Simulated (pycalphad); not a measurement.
An equivalent pycalphad script:

```python
from pycalphad import Database, equilibrium, calculate, variables as v
import numpy as np
db = Database('COST507.tdb')
comps = ['MG', 'AL', 'LI', 'VA']
phases = ['AL12MG17', 'AL2LI3', 'AL4LI9', 'ALLI', 'ALLIMG_TAU', 'ALMG_BETA', 'ALMG_EPS', 'ALMG_GAMMA', 'BCC_A2', 'FCC_A1', 'HCP_A3', 'LIQUID']
eq = equilibrium(db, comps, phases, {v.X('AL'): 0.0043, v.X('LI'): 0.1266, v.T: np.arange(1050, 349, -25), v.P: 101325, v.N: 1}, output=['HM', 'SM'])
```

All values are pycalphad results on the COST 507 light-alloy database (1999) (1 atm), not direct measurements. These are 1990s assessments: newer ones move some temperatures and phases. Amounts are mole fractions of atoms. Diffusion is slow at the low end, where real alloys seldom reach equilibrium.

Results at three of the temperatures:

```
T = 1050.00 K, P = 101325 Pa, N = 1 mol of atoms
G = -54879 J/mol, H = 28672 J/mol, S = 79.57 J/(mol K)  (SER reference)
chemical potentials (J/mol): Mg -52234, Al -96432, Li -71628
phase             fraction      x(Mg)      x(Al)      x(Li)
LIQUID              1.0000     0.8691     0.0043     0.1266
```

```
T = 850.00 K, P = 101325 Pa, N = 1 mol of atoms
G = -39945 J/mol, H = 14655 J/mol, S = 64.23 J/(mol K)  (SER reference)
chemical potentials (J/mol): Mg -37832, Al -66744, Li -53535
phase             fraction      x(Mg)      x(Al)      x(Li)
HCP_A3              1.0000     0.8691     0.0043     0.1266
```

```
T = 375.00 K, P = 101325 Pa, N = 1 mol of atoms
G = -14356 J/mol, H = 949 J/mol, S = 40.81 J/(mol K)  (SER reference)
chemical potentials (J/mol): Mg -12953, Al -33966, Li -23317
phase             fraction      x(Mg)      x(Al)      x(Li)
HCP_A3              0.9907     0.8768   0.000107     0.1231
ALLI                0.0093     0.0470     0.4526     0.5005
```

Changes of the phase set, refined by bisection:

```json
[
 {"T (°C)": "619.5", "phases above": "LIQUID", "phases below": "HCP_A3 + LIQUID"},
 {"T (°C)": "599.9", "phases above": "HCP_A3 + LIQUID", "phases below": "HCP_A3"},
 {"T (°C)": "249.5", "phases above": "HCP_A3", "phases below": "ALLI + HCP_A3"}
]
```

Database names, with the compositions (at.%) that they take in these runs: ALLI: Li 50 Al 45 Mg 5. HCP_A3 is hcp.
